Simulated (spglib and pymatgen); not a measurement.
## Tb7O12: a form to analyse

```
Tb7O12
1.0
    5.07047     2.92744     3.13906
   -5.07047     2.92744     3.13906
    0.00000    -5.85488     3.13906
Tb O
7 12
Cartesian
 -2.38388  -0.41672   6.12428
  2.38388   0.41672   3.29291
  1.55283  -1.85614   6.12428
 -1.55283   1.85614   3.29291
  0.83105   2.27286   6.12428
 -0.83105  -2.27286   3.29291
  5.07047   2.92744   3.13906
 -2.02636  -0.33215   3.74927
  2.02636   0.33215   5.66792
  1.30083  -1.58881   3.74927
 -1.30083   1.58881   5.66792
  0.72553   1.92096   3.74927
 -0.72553  -1.92096   5.66792
 -3.09086   3.32551   4.15920
  3.09086  -3.32551   5.25799
 -1.33455  -4.33952   4.15920
  1.33455   4.33952   5.25799
  4.42541   1.01401   4.15920
 -4.42541  -1.01401   5.25799
```

Problem. Compute the reciprocal basis b1, b2, b3 (a_i·b_j = 2π δ_ij).

Solution. rows in 1/Å:
```
 0.6196   0.3577   0.6672
-0.6196   0.3577   0.6672
 0.0000  -0.7154   0.6672
```

Zone volume 0.8873 Å⁻³.

Problem. How many irreducible k-points remain of a Γ-centred 4×4×4 mesh, with time reversal?

Solution. 14 of 64.

Coordinates from mp-22083 of the Materials Project (computed, not measured). By spglib and pymatgen, symprec 0.01 Å.
